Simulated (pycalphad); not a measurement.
All values are pycalphad results on the COST 507 light-alloy database (1999) (1 atm), not direct measurements. The database dates from 1999; later assessments differ in places, in temperatures and in the compounds included. Amounts are mole fractions of atoms. Kinetics are ignored, which matters at the lower temperatures.

### Question
Give the equilibrium state of Ti-15.07Al (at.%) at 577 °C.

### Answer
HCP_A3, fraction 0.666, with 12.0 Al at.%; ALM_D019, fraction 0.334, with 21.1 Al at.%.

Database names, with the compositions (at.%) that they take in these runs: ALM_D019: Ti 77-79 Al 21-23. HCP_A3 is hcp.
